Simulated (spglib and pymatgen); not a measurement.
LaAlNi₄: one structure

```yaml
crystal:
  lattice:
    - [2.57526, -4.22438, 0.00000]
    - [2.57526, 4.22438, 0.00000]
    - [0.00000, 0.00000, 4.02643]
  atoms:
    - { symbol: La, position: [0.50000, 0.50000, 0.00000] }
    - { symbol: Al, position: [0.00000, 0.00000, 0.50000] }
    - { symbol: Ni, position: [0.16943, 0.83057, 0.00000] }
    - { symbol: Ni, position: [0.83057, 0.16943, 0.00000] }
    - { symbol: Ni, position: [0.00000, 0.50000, 0.50000] }
    - { symbol: Ni, position: [0.50000, 0.00000, 0.50000] }
```

**Question.** Compute the reciprocal basis b1, b2, b3 (a_i·b_j = 2π δ_ij).

**Answer.** rows in 1/Å:
```
 1.2199  -0.7437   0.0000
 1.2199   0.7437   0.0000
 0.0000   0.0000   1.5605
```

Zone volume 2.831 Å⁻³.

**Question.** How many irreducible k-points remain of a Γ-centred 5×5×6 mesh, with time reversal?

**Answer.** 36 of 150.

Structure: Materials Project mp-1222929, relaxed with DFT. Analysis: spglib and pymatgen, 0.01 Å.
